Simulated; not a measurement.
This concerns the energy of one form of TiRh over another. The value is E(A) − E(B), in meV per atom.

A: TiRh (CsCl type, Pm-3m), 2 atoms in the cell; spin state with PBE: run without spin, k-point mesh 16×16×16 on the run's own vectors.
```
RhTi
1.0
    3.11092     0.00000     0.00000
    0.00000     3.11092     0.00000
    0.00000     0.00000     3.11092
Ti Rh
1 1
Cartesian
  1.55546   1.55546   1.55546
  0.00000   0.00000   0.00000
```

B: TiRh (P4/mmm), 2 atoms in the cell; spin state with PBE: run without spin, k-point mesh 16×16×14 on the run's own vectors.
Space group P4/mmm (No. 123); a = 2.969 Å, b = 2.969 Å, c = 3.404 Å, α = 90.00°, β = 90.00°, γ = 90.00°

```
atom  site  symmetry       x       y       z
----  ----  --------  ------  ------  ------
Rh      1a     4/mmm  0.0000  0.0000  0.0000
Ti      1d     4/mmm  0.5000  0.5000  0.5000
```

Plane-wave PAW calculations with the program, its default PAW set, cutoff 420 eV. The structures are at rest with PBE. Neutral cells; Fermi-Dirac smearing of at most 0.10 eV in the solids, energies taken to zero width. A dispersion term (D3(BJ), or D4 for r2SCAN) was computed beside these levels and is taken off wherever the name lacks it. Nuclei at rest; no vibrational terms.

Problem. Estimate the value that PBE returns for this input.

Solution. 19 meV/atom for A less B, so TiRh (P4/mmm) (B) lies lower.
